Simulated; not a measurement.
System: CH₂, triplet: symmetric bend, bond length relaxed. Scanned: H-C-H angle. Other coordinates (C-H bond length) were minimised at PBE0/def2-TZVP.

Levels of theory: MRCISD+Q/cc-pVDZ = FIC MRCISD+Q on CASSCF(6,6)/cc-pVDZ, frozen core; NEVPT4(SD)/cc-pVDZ = FIC NEVPT4(SD) on CASSCF(6,6)/cc-pVDZ, frozen core; FCI/cc-pVDZ = full CI/cc-pVDZ, frozen core.

Energies relative to the lowest point of each profile, in kJ/mol:

| a / ° | MRCISD+Q/cc-pVDZ | NEVPT4(SD)/cc-pVDZ |
|---|---|---|
| 171.60 | 26.3 | 26.1 |
| 165.85 | 22.7 | 22.6 |
| 149.23 | 8.3 | 8.3 |
| 140.75 | 2.4 | 2.3 |
| 132.26 | 0.0 | 0.0 |
| 122.75 | 3.6 | 3.6 |
| 114.06 | 14.1 | 14.1 |
| 109.17 | 23.5 | 23.5 |
| 99.09 | 51.6 | 51.6 |
| 93.84 | 71.3 | 71.3 |
| 75.26 | 172.2 | 172.0 |
| 67.61 | 229.8 | 229.6 |

Task: Predict the corresponding FCI/cc-pVDZ column.

Result: 171.60: 26.6; 165.85: 23.0; 149.23: 8.4; 140.75: 2.4; 132.26: 0.0; 122.75: 3.5; 114.06: 14.0; 109.17: 23.4; 99.09: 51.5; 93.84: 71.2; 75.26: 172.2; 67.61: 229.9 (kJ/mol).

The scan ran from 180.0 to 60.0; beyond the range shown the relaxed coordinates jump or full CI changes its symmetry label.
